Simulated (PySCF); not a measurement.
Gas-phase reaction: 4 InH₃ + C₃H₄ (allene) + 3 CH₂NH ⇌ 3 In(CH₃)₂NH₂ + InH

Computed with PySCF and rigid-rotor harmonic-oscillator thermochemistry at 1 bar. † marks an energy on the PBE0/def2-TZVP geometry and frequencies. MP2 and CCSD(T) freeze the core. All species are closed-shell singlets. In: scalar-relativistic def2 core potential, no spin-orbit coupling. InH₃, CH₂NH, In(CH₃)₂NH₂, InH: computed as isolated molecules; such fragments, hydroxides, amides, oligomers or adducts are transient or little studied in the gas. MP2 isn't extrapolated to the basis-set limit. CCSD(T) isn't extrapolated to the basis-set limit.

MP2/def2-SVP† gives ΔH°(298 K) = -830 kJ.

### Question
What do PBE0/def2-QZVP†, CCSD(T)/def2-SVP†, r2SCAN/def2-TZVP† give?

### Answer
PBE0/def2-QZVP†: -877 kJ; CCSD(T)/def2-SVP†: -747 kJ; r2SCAN/def2-TZVP†: -856 kJ. For scale, ΔH°(298 K) is -830 kJ at this level, -831 kJ at ωB97M-V/def2-TZVP†, and runs from -976 to -672 kJ over the 16 levels computed.
